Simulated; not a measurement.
# Direct or indirect: BAs (F-43m)

```
CELL_PARAMETERS angstrom
0.00000 2.38850 2.38850
2.38850 0.00000 2.38850
2.38850 2.38850 0.00000
ATOMIC_POSITIONS crystal
As 0.75000 0.75000 0.75000
B 0.00000 0.00000 0.00000
```

Method: PBE, independent particles, without spin-orbit coupling, line width 0.1 eV (Gaussian). The band structure gives a fundamental gap of 1.21 eV. The spectrum of vertical transitions near the edge:

```tsv
E (eV)	Im ε, E ∥ xyz
0.72	0.00
0.90	0.00
1.08	0.00
1.26	0.00
1.44	0.00
1.62	0.00
1.80	0.00
1.98	0.00
2.16	0.00
2.34	0.00
2.52	0.00
2.70	0.00
2.88	0.00
3.06	0.00
3.24	0.57
3.42	3.10
3.60	4.77
3.78	6.44
3.96	8.24
4.14	10.13
4.32	12.19
4.50	15.04
```

(1) Is the gap direct or indirect, and about where do vertical transitions set in?

Answers

(1) Indirect, by the band path, whose least direct gap is 3.28 eV. The curves fit this: they stay near zero above 1.21 eV and rise only from about 3.3 eV, though a forbidden direct transition would look alike. Lines are broadened by 0.1 eV, which spreads the edge, and phonons, which would give weak absorption from the fundamental gap up, are left out.

Wall times of the underlying runs (PBE, BAs, 2 atoms, k-mesh 8×8×8, cutoff 420 eV), all on 4 threads of Arm Neoverse V2, shared host:

| run | dense mesh | wall time |
| --- | --- | --- |
| SCF and bands | – | 1.2 s |
| SCF and optical response | 12×12×12 | 5.5 s |

[Logs are printed without paths, hosts, clocks, repeated set-up lines and the standing remarks that a program may print on its own settings, such as how far it seeks lower states.]
